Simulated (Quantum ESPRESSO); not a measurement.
Output of a Quantum ESPRESSO run (abridged):

```
     Message from routine setup:
     using ibrav=0 with symmetry is DISCOURAGED, use correct ibrav instead
     G-vector sticks info
     --------------------
     sticks:   dense  smooth     PW     G-vecs:    dense   smooth      PW
     Sum         887     449    173                16487     5895    1433

     bravais-lattice index     =            0
     lattice parameter (alat)  =       5.4276  a.u.
     unit-cell volume          =     123.0854 (a.u.)^3
     number of atoms/cell      =            1
     number of atomic types    =            1
     number of electrons       =        13.00
     number of Kohn-Sham states=           11
     kinetic-energy cutoff     =      50.0000  Ry
     charge density cutoff     =     400.0000  Ry
     scf convergence threshold =      1.0E-10
     mixing beta               =       0.7000
     number of iterations used =            8  plain     mixing
     Exchange-correlation= SLA  PW   PBE  PBE
                           (   1   4   3   4   0   0   0)

     crystal axes: (cart. coord. in units of alat)
               a(1) = (  -0.577350   0.577350   0.577350 )
               a(2) = (   0.577350  -0.577350   0.577350 )
               a(3) = (   0.577350   0.577350  -0.577350 )

     reciprocal axes: (cart. coord. in units 2 pi/alat)
               b(1) = (  0.000000  0.866025  0.866025 )
               b(2) = (  0.866025  0.000000  0.866025 )
               b(3) = (  0.866025  0.866025  0.000000 )

     ./Ta_pbe_v1.uspp.F.UPF
     Pseudo is Ultrasoft + core correction, Zval = 13.0
     Using radial grid of  921 points,  7 beta functions with:
     Q(r) pseudized with  6 coefficients,  rinner =    1.300   1.300   1.300
                                                       1.300   1.300   1.300
                                                       1.300

     atomic species   valence    mass     pseudopotential
     Ta               13.00   180.94790     Ta( 1.00)

     48 Sym. Ops., with inversion, found

   Cartesian axes

     site n.     atom                  positions (alat units)
         1        Ta     tau(   1) = (   0.0000000   0.0000000   0.0000000  )

   Crystallographic axes

     site n.     atom                  positions (cryst. coord.)
         1        Ta     tau(   1) = (  0.0000000  0.0000000  0.0000000  )

     number of k points=   104  Gaussian smearing, width (Ry)=  0.0073
                       cart. coord. in units 2pi/alat
        k(    1) = (   0.0000000   0.0000000   0.0000000), wk =   0.0007289
        k(    2) = (   0.0618590   0.0618590   0.0000000), wk =   0.0087464
        k(    3) = (   0.1237179   0.1237179   0.0000000), wk =   0.0087464
   [... 101 lines left out ...]

     Dense  grid:    16487 G-vectors     FFT dimensions: (  36,  36,  36)

     Smooth grid:     5895 G-vectors     FFT dimensions: (  25,  25,  25)

     Initial potential from superposition of free atoms

     starting charge      12.9989, renormalised to      13.0000

     negative rho (up, down):  9.382E-02 0.000E+00

     Self-consistent Calculation

     iteration #  1     ecut=    50.00 Ry     beta= 0.70
     Davidson diagonalization with overlap

---- Real-time Memory Report at c_bands before calling an iterative solver
           138 MiB given to the printing process from OS
            32 MiB allocation reported by mallinfo(arena+hblkhd)
------------------
     ethr =  1.00E-02,  avg # of iterations =  2.9

     Threshold (ethr) on eigenvalues was too large:
     Diagonalizing with lowered threshold

     Davidson diagonalization with overlap

---- Real-time Memory Report at c_bands before calling an iterative solver
           153 MiB given to the printing process from OS
            39 MiB allocation reported by mallinfo(arena+hblkhd)
------------------
     ethr =  1.67E-04,  avg # of iterations =  1.9

     negative rho (up, down):  9.706E-02 0.000E+00

     total energy              =    -141.87844977 Ry
     estimated scf accuracy    <       0.02393368 Ry

     iteration #  2     ecut=    50.00 Ry     beta= 0.70
     Davidson diagonalization with overlap

---- Real-time Memory Report at c_bands before calling an iterative solver
           154 MiB given to the printing process from OS
            40 MiB allocation reported by mallinfo(arena+hblkhd)
------------------
     ethr =  1.84E-04,  avg # of iterations =  2.0

     negative rho (up, down):  9.846E-02 0.000E+00

     total energy              =    -141.88278218 Ry
     estimated scf accuracy    <       0.00063133 Ry

     iteration #  3     ecut=    50.00 Ry     beta= 0.70
     Davidson diagonalization with overlap

---- Real-time Memory Report at c_bands before calling an iterative solver
           155 MiB given to the printing process from OS
            40 MiB allocation reported by mallinfo(arena+hblkhd)
------------------
     ethr =  4.86E-06,  avg # of iterations =  2.7

     negative rho (up, down):  9.903E-02 0.000E+00

     total energy              =    -141.88285300 Ry
     estimated scf accuracy    <       0.00004538 Ry

     iteration #  4     ecut=    50.00 Ry     beta= 0.70
     Davidson diagonalization with overlap

---- Real-time Memory Report at c_bands before calling an iterative solver
           155 MiB given to the printing process from OS
            40 MiB allocation reported by mallinfo(arena+hblkhd)
------------------
     ethr =  3.49E-07,  avg # of iterations =  1.2

     negative rho (up, down):  9.903E-02 0.000E+00

     total energy              =    -141.88285453 Ry
     estimated scf accuracy    <       0.00000028 Ry

     iteration #  5     ecut=    50.00 Ry     beta= 0.70
     Davidson diagonalization with overlap

---- Real-time Memory Report at c_bands before calling an iterative solver
           155 MiB given to the printing process from OS
            40 MiB allocation reported by mallinfo(arena+hblkhd)
------------------
     ethr =  2.14E-09,  avg # of iterations =  2.0

     negative rho (up, down):  9.904E-02 0.000E+00

     total energy              =    -141.88285458 Ry
     estimated scf accuracy    <       0.00000001 Ry

     iteration #  6     ecut=    50.00 Ry     beta= 0.70
     Davidson diagonalization with overlap

---- Real-time Memory Report at c_bands before calling an iterative solver
           155 MiB given to the printing process from OS
            41 MiB allocation reported by mallinfo(arena+hblkhd)
------------------
     ethr =  9.08E-11,  avg # of iterations =  2.0

     negative rho (up, down):  9.904E-02 0.000E+00

     End of self-consistent calculation

          k = 0.0000 0.0000 0.0000 (   683 PWs)   bands (ev):

   -48.8212 -14.7545 -14.7545 -14.7545  10.4909  19.0984  19.0984  19.0984
    22.3285  22.3285  32.9031

     occupation numbers
     1.0000   1.0000   1.0000   1.0000   1.0000   0.0000   0.0000   0.0000
     0.0000   0.0000   0.0000

          k = 0.0619 0.0619 0.0000 (   712 PWs)   bands (ev):

   -48.8159 -14.8151 -14.7733 -14.7549  10.7142  18.9529  19.0533  19.3173
    22.0976  22.3283  33.1032

     occupation numbers
     1.0000   1.0000   1.0000   1.0000   1.0000   0.0000   0.0000   0.0000
     0.0000   0.0000   0.0000

   [... 102 blocks of this kind left out ...]

     the Fermi energy is    18.3569 ev

!    total energy              =    -141.88285458 Ry
     estimated scf accuracy    <          2.7E-11 Ry
     smearing contrib. (-TS)   =      -0.00033325 Ry
     internal energy E=F+TS    =    -141.88252134 Ry

     The total energy is F=E-TS. E is the sum of the following terms:
     one-electron contribution =     -15.77308149 Ry
     hartree contribution      =      14.27921524 Ry
     xc contribution           =     -42.25505047 Ry
     ewald contribution        =     -98.13360462 Ry

     convergence has been achieved in   6 iterations

     negative rho (up, down):  9.904E-02 0.000E+00

     Forces acting on atoms (cartesian axes, Ry/au):

     atom    1 type  1   force =     0.00000000    0.00000000    0.00000000

     Total force =     0.000000     Total SCF correction =     0.000000

     negative rho (up, down):  9.904E-02 0.000E+00
          total   stress  (Ry/bohr**3)                   (kbar)     P=       -0.54
  -0.00000366   0.00000000   0.00000000           -0.54        0.00        0.00
   0.00000000  -0.00000366   0.00000000            0.00       -0.54        0.00
   0.00000000   0.00000000  -0.00000366            0.00        0.00       -0.54

   JOB DONE.
```

Problem. What input produced this log?

Solution. Other spellings and defaults could give the same log, and not every line can be read from it. The input that was run (DFT, PBE, plane waves, SSSP 1.1.2 precision (PBE) pseudopotentials):

```fortran
&CONTROL
    calculation = 'scf',
    prefix = 'Ta',
    outdir = './tmp',
    pseudo_dir = './',
    verbosity = 'high',
    tprnfor = .true.,
    tstress = .true.,
/
&SYSTEM
    ibrav = 0,
    nat = 1,
    ntyp = 1,
    ecutwfc = 50,
    ecutrho = 400,
    occupations = 'smearing',
    smearing = 'gaussian',
    degauss = 0.0073499,
/
&ELECTRONS
    conv_thr = 1e-10,
/
ATOMIC_SPECIES
Ta   180.9479  Ta_pbe_v1.uspp.F.UPF
ATOMIC_POSITIONS {crystal}
Ta    0.000000000    0.000000000    0.000000000
K_POINTS {automatic}
14 14 14  0 0 0
CELL_PARAMETERS {angstrom}
  -1.658250000     1.658250000     1.658250000
   1.658250000    -1.658250000     1.658250000
   1.658250000     1.658250000    -1.658250000
```

The starting cell has typed, rounded lattice constants, without a prior relaxation at this level. Its lattice was rescaled by up to half a per cent. Spin polarisation is off.
